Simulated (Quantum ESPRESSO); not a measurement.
```xyz
10
Lattice="0.0000 4.4754 4.4754 4.4754 0.0000 4.4754 4.4754 4.4754 0.0000" Properties=species:S:1:pos:R:3 pbc="T T T"
K      6.7132     6.7132     6.7132
K      2.2377     2.2377     2.2377
Na     4.4754     4.4754     4.4754
Sb     0.0000     0.0000     0.0000
F      2.1973     4.4754     4.4754
F      6.7536     4.4754     4.4754
F      4.4754     2.1973     4.4754
F      4.4754     6.7536     4.4754
F      4.4754     4.4754     2.1973
F      4.4754     4.4754     6.7536
```
The cell comes from the Materials Project (a computed structure). It is K2NaSbF6 in Fm-3m; whether this form has been observed was not checked. Stability against distortions was not tested.

A lattice sum over point charges, one formal value an element (K +1, Na +1, Sb +3, F -1), with no Sternheimer factor, costs far less than a self-consistent run. Taken along the main axis of each site's self-consistent tensor, it gives:

```json
[
 {"site": "F (atoms 5, 6, 7, 8, 9, 10)", "V along that axis, point charges (a.u.)": "0.074"}
]
```

How do the values of the PAW reconstruction of the field gradient on a scalar-relativistic PBE ground state (a modified build of Quantum ESPRESSO, JTH datasets) compare?


| site | Vzz, PAW (a.u.) | PAW over point charges |
|---|---|---|
| F | 0.488 | 6.6 |
  Cores are frozen. Against all-electron runs on small test molecules, this scheme's |Vzz| missed by −6 to +4 % (−29 % in KF) on F.
